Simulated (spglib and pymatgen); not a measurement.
Space group Cmc2₁ (No. 36); a = 9.0186 Å, b = 12.0760 Å, c = 5.6072 Å, α = β = γ = 90.00°

| atom | site | symmetry | x | y | z |
|---|---|---|---|---|---|
| Ca | 8b | 1 | 0.1977 | 0.1069 | 0.2415 |
| V | 4a | m.. | 0.0000 | 0.1841 | 0.6954 |
| Bi | 4a | m.. | 0.0000 | 0.4104 | 0.2570 |
| O | 8b | 1 | 0.3465 | 0.0048 | 0.4957 |
| O | 4a | m.. | 0.0000 | 0.1839 | 0.0081 |
| O | 8b | 1 | 0.3440 | 0.2517 | 0.0744 |
| O | 4a | m.. | 0.0000 | 0.0530 | 0.5644 |

Do the factor-group analysis of the Γ-point phonons.

Point group mm2, 20 atoms in the primitive cell, 60 modes. Γ = 17A1 + 13A2 + 13B1 + 17B2. Acoustic: A1 + B1 + B2. IR active: 16A1 + 12B1 + 16B2. Raman active: 16A1 + 13A2 + 12B1 + 16B2. Silent: none. (Labels as in phonopy's character tables, standard setting.)…

Coordinates from mp-554381 of the Materials Project (computed, not measured). By spglib and pymatgen, symprec 0.01 Å.
